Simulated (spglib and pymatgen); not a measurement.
# PmAu$_{3}$ in P6₃/mmc

Space group P6₃/mmc (No. 194); a = b = 6.449 Å, c = 4.723 Å, α = β = 90.00°, γ = 120.00°

```csv
atom,site,symmetry,x,y,z
Pm,2d,-6m2,0.6667,0.3333,0.2500
Au,6h,mm2,0.1554,0.3107,0.2500
```

In the conventional cell, repeated periodically, the Au atom at (0.1554, 0.3107, 0.2500) of the first cell is removed; no atom relaxes.

**Question.** What space group results, and how do the sites split?

**Answer.** Orthorhombic, point group mm2 (order 4, from 24), Pearson symbol oS14. Geometry alone; nothing is said of energy. Sites in one of the equivalent settings:

Space group Amm2 (No. 38); a = 4.723 Å, b = 6.449 Å, c = 11.170 Å, α = 90.00°, β = 90.00°, γ = 90.00°

```tsv
atom	site	symmetry	x	y	z
Pm	2a	mm2	0.0000	0.0000	0.6667
Pm	2b	mm2	0.5000	0.5000	0.8333
Au	4e	m..	0.5000	0.2330	0.0777
Au	4d	m..	0.0000	0.2670	0.4223
Au	2b	mm2	0.5000	0.5000	0.3446
```

Structure: Materials Project mp-862985, relaxed with DFT. Worked out with spglib and pymatgen to 0.01 Å.
